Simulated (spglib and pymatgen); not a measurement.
```yaml
crystal:
  lattice:
    - [5.72688, 0.00000, 0.00000]
    - [-1.71571, 5.53785, 0.00000]
    - [-1.14077, -2.42295, 6.51836]
  atoms:
    - { symbol: Pr, position: [0.35020, 0.18835, 0.72056] }
    - { symbol: Pr, position: [0.64980, 0.81165, 0.27944] }
    - { symbol: Mn, position: [0.00000, 0.50000, 0.00000] }
    - { symbol: Mn, position: [0.00000, 0.50000, 0.50000] }
    - { symbol: Ge, position: [0.69615, 0.83620, 0.76650] }
    - { symbol: Ge, position: [0.30385, 0.16380, 0.23350] }
    - { symbol: O, position: [0.93483, 0.58604, 0.26187] }
    - { symbol: O, position: [0.06517, 0.41396, 0.73813] }
    - { symbol: O, position: [0.27066, 0.85201, 0.07636] }
    - { symbol: O, position: [0.72934, 0.14799, 0.92364] }
    - { symbol: O, position: [0.06221, 0.16904, 0.36635] }
    - { symbol: O, position: [0.93779, 0.83096, 0.63365] }
    - { symbol: O, position: [0.57628, 0.24126, 0.43971] }
    - { symbol: O, position: [0.42372, 0.75874, 0.56029] }
    - { symbol: O, position: [0.32425, 0.36902, 0.08992] }
    - { symbol: O, position: [0.67575, 0.63098, 0.91008] }
```

### Question
Give it as an XYZ file.

### Answer

```xyz
16
Lattice="5.7269 0.0000 0.0000 -1.7157 5.5379 0.0000 -1.1408 -2.4230 6.5184" Properties=species:S:1:pos:R:3 pbc="T T T"
Pr     0.8604    -0.7028     4.6969
Pr     2.0100     3.8177     1.8215
Mn    -0.8579     2.7689     0.0000
Mn    -1.4282     1.5574     3.2592
Ge     1.6777     2.7736     4.9963
Ge     1.1927     0.3413     1.5220
O      4.0494     2.6109     1.7070
O     -1.1791     0.5040     4.8114
O      0.0011     4.5333     0.4977
O      2.8693    -1.4184     6.0206
O     -0.3517     0.0485     2.3880
O      3.2221     3.0664     4.1304
O      2.3847     0.2707     2.8662
O      0.4856     2.8442     3.6522
O      1.1212     1.8257     0.5861
O      1.7492     1.2892     5.9322
```

Coordinates from mp-619064 of the Materials Project (computed, not measured). Analysis: spglib and pymatgen, 0.01 Å.
